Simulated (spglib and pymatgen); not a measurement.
Simulated powder pattern, Cu Kα, λ = 1.54184 Å (kinematic, ideal powder, no thermal factors, no anomalous dispersion; the 14 strongest lines at most, above 1 %, up to 2θ = 90°):

```tsv
2θ (°)	I/Imax (%)
27.44	80
31.78	100
35.66	19
39.19	17
45.57	60
54.01	96
56.63	20
59.16	6.8
61.63	8.7
66.41	1.6
73.28	21
75.51	20
77.72	3.1
84.25	18
```

### Question
Which structure gives this pattern?
(A) SiRu2, Pnma (No. 62), a = 5.2735 Å, b = 4.0101 Å, c = 7.3978 Å, α = β = γ = 90.00°
(B) SiRu, Pm-3m (No. 221), a = b = c = 2.9161 Å, α = β = γ = 90.00°
(C) RuS2, Pa-3 (No. 205), a = b = c = 5.6306 Å, α = β = γ = 90.00°
(D) HgS, F-43m (No. 216), a = b = c = 5.9393 Å, α = β = γ = 90.00°

### Answer
C, RuS2, Pa-3 (No. 205), a = b = c = 5.6306 Å, α = β = γ = 90.00°

Other candidates: SiRu, DFT-relaxed, Materials Project mp-381; SiRu2, DFT-relaxed, Materials Project mp-10025; HgS, DFT-relaxed, Materials Project mp-1123.

Coordinates from mp-2030 of the Materials Project (computed, not measured). By spglib and pymatgen, symprec 0.01 Å.
